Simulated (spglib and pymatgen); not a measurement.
Space group I-42m (No. 121); a = b = 5.559 Å, c = 11.050 Å, α = β = γ = 90.00°

```tsv
atom	site	symmetry	x	y	z
Cu	4d	-4..	0.0000	0.5000	0.2500
Cu	2b	-42m	0.0000	0.0000	0.5000
As	2a	-42m	0.0000	0.0000	0.0000
Se	8i	..m	0.2462	0.2462	0.3711
```

All Cu atoms are moved by 0.15 Å along [010], the rest is kept.

Problem. What space group results, and how do the sites split?

Solution. Monoclinic, point group 2 (order 2, from 8), Pearson symbol mS16. (No energy is implied.) Sites in one of the equivalent settings:

Space group C2 (No. 5); a = 12.370 Å, b = c = 5.559 Å, α = γ = 90.00°, β = 116.71°

| atom | site | symmetry | x | y | z |
|---|---|---|---|---|---|
| Cu | 4c | 1 | 0.2500 | 0.5270 | 0.2500 |
| Cu | 2b | 2 | 0.5000 | 0.0270 | 0.5000 |
| As | 2a | 2 | 0.0000 | 0.0000 | 0.0000 |
| Se | 4c | 1 | 0.3711 | 0.2462 | 0.1249 |
| Se | 4c | 1 | 0.1289 | 0.2538 | 0.3826 |

Structure: Materials Project mp-675626, relaxed with DFT. (spglib and pymatgen; tolerance 0.01 Å.)
